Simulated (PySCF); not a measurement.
Gas-phase reaction: c-Si₃H₆ + 2 C₃H₆ (cyclic) = 3 vinylsilane

Computed with PySCF and rigid-rotor harmonic-oscillator thermochemistry at 1 bar. † marks an energy on the PBE0/def2-TZVP geometry and frequencies; other levels use their own. CCSD(T) freezes the core. 6-31G* has spherical d functions here. All species are closed-shell singlets. B3LYP is the form with VWN-RPA correlation. c-Si₃H₆: computed as isolated molecules; such fragments, hydroxides, amides, oligomers or adducts are transient or little studied in the gas. CCSD(T) isn't extrapolated to the basis-set limit; its ΔH°(298 K) is -78.0 kJ in def2-SVP and -94.4 kJ in def2-TZVPP. The harmonic model lacks anharmonicity and excited electronic states, which grow with temperature; levels with a mode under 35 cm⁻¹ are left out. Internal rotation in vinylsilane is treated as a harmonic vibration of one conformer, which makes the entropy rough.

```csv
level,"ΔE electronic, kJ","ΔH°(298 K), kJ","ΔS°(298 K), J/K","ΔG°(2500 K), kJ"
B3LYP/6-31G*,-48,-74,79,-303
CCSD(T)/def2-SVP†,-51,-78,78,-304
HF/6-31G*,-99,-127,82,-366
PBE0/def2-QZVP†,11,-16,78,-243
PBE0/def2-SVP†,38,11,78,-216
ωB97X-V/def2-TZVP†,-25,-52,78,-278
```
ΔH° is lowest at HF/6-31G* and highest at PBE0/def2-SVP†. No reference value is set beside these.
